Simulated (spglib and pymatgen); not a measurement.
The cell below is in an arbitrary setting: basis, origin, orientation and order of atoms are not standard.

```
CELL_PARAMETERS angstrom
     11.50402   -20.43340    -1.47645
      3.88607   -21.15619    -4.59276
     13.15268   -39.31177   -12.08128
ATOMIC_POSITIONS crystal
  Cu 0.70179 0.86135 0.37216
  Cu 0.03309 0.19265 0.70956
  Cu 0.45179 0.61135 0.37216
  Cu 0.78309 0.94265 0.70956
  Eu 0.52678 0.68634 0.22218
  Eu 0.02423 0.18379 0.22728
  Eu 0.46065 0.62021 0.85444
  Eu 0.21065 0.37021 0.85444
  Eu 0.95810 0.11766 0.85954
  Eu 0.70810 0.86766 0.85954
  Eu 0.77678 0.93634 0.22218
  Eu 0.27423 0.43379 0.22728
  K  0.61641 0.27391 0.54292
  K  0.86847 0.53009 0.53880
  K  0.36641 0.02391 0.54292
  K  0.11847 0.78009 0.53880
  S  0.22652 0.69078 0.32454
  S  0.49156 0.11668 0.32400
  S  0.56674 0.03100 0.14410
  S  0.01687 0.85085 0.75244
  S  0.91814 0.77300 0.93762
  S  0.32157 0.80671 0.12216
  S  0.97468 0.44262 0.32454
  S  0.66998 0.52116 0.93762
  S  0.24462 0.87586 0.31788
  S  0.81490 0.28284 0.14410
  S  0.51020 0.36138 0.75718
  S  0.16331 0.99729 0.95956
  S  0.72845 0.19271 0.32928
  S  0.24026 0.92814 0.76384
  S  0.75643 0.61129 0.75244
  S  0.08201 0.54627 0.12216
  S  0.46801 0.95315 0.32928
  S  0.52164 0.14676 0.76384
  S  0.96324 0.65724 0.31788
  S  0.77470 0.40594 0.75772
  S  0.25836 0.11322 0.75718
  S  0.71018 0.39806 0.32400
  S  0.99332 0.68732 0.75772
  S  0.40287 0.25773 0.95956
```

Task: Reduce this cell to its standard setting and name the space group.

Result: Orthorhombic, point group mmm, Pearson symbol oF160; the primitive cell holds 40 atoms. Sites, in one of the equivalent choices of origin:

Space group Fddd, origin choice 1 (No. 70); a = 8.2624 Å, b = 10.8208 Å, c = 42.6383 Å, α = 90.00°, β = 90.00°, γ = 90.00°

```json
[
 {"atom": "K", "site": "16f", "symmetry": ".2.", "x": "0.0000", "y": "0.2490", "z": "0.0000"},
 {"atom": "Eu", "site": "16g", "symmetry": "..2", "x": "0.0000", "y": "0.0000", "z": "0.4093"},
 {"atom": "Eu", "site": "16g", "symmetry": "..2", "x": "0.0000", "y": "0.0000", "z": "0.0932"},
 {"atom": "Cu", "site": "16g", "symmetry": "..2", "x": "0.0000", "y": "0.0000", "z": "0.3343"},
 {"atom": "S", "site": "32h", "symmetry": "1", "x": "0.2657", "y": "0.0015", "z": "0.1400"},
 {"atom": "S", "site": "32h", "symmetry": "1", "x": "0.0009", "y": "0.1533", "z": "0.7049"},
 {"atom": "S", "site": "32h", "symmetry": "1", "x": "0.0052", "y": "0.1576", "z": "0.1982"}
]
```

The structure is the DFT-relaxed one (GGA, GGA+U or r2SCAN) of Materials Project entry mp-680171. (spglib and pymatgen; tolerance 0.01 Å.)
